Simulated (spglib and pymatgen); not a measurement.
Space group Ia-3 (No. 206); a = b = c = 11.759 Å, α = β = γ = 90.00°

| atom | site | symmetry | x | y | z |
|---|---|---|---|---|---|
| Zn | 48e | 1 | 0.1099 | 0.3579 | 0.1198 |
| As | 8a | .-3. | 0.0000 | 0.0000 | 0.0000 |
| As | 24d | 2.. | 0.0000 | 0.2500 | 0.2593 |

Primitive lattice vectors (Å):
```
-5.8797   5.8797   5.8797
 5.8797  -5.8797   5.8797
 5.8797   5.8797  -5.8797
```

Problem. Compute the reciprocal basis b1, b2, b3 (a_i·b_j = 2π δ_ij).

Solution. rows in 1/Å:
```
0.0000  0.5343  0.5343
0.5343  0.0000  0.5343
0.5343  0.5343  0.0000
```

Zone volume 0.3051 Å⁻³.

Problem. How many irreducible k-points remain of a Γ-centred 6×6×6 mesh, with time reversal?

Solution. 18 of 216.

Coordinates from mp-1196003 of the Materials Project (computed, not measured). Worked out with spglib and pymatgen to 0.01 Å.
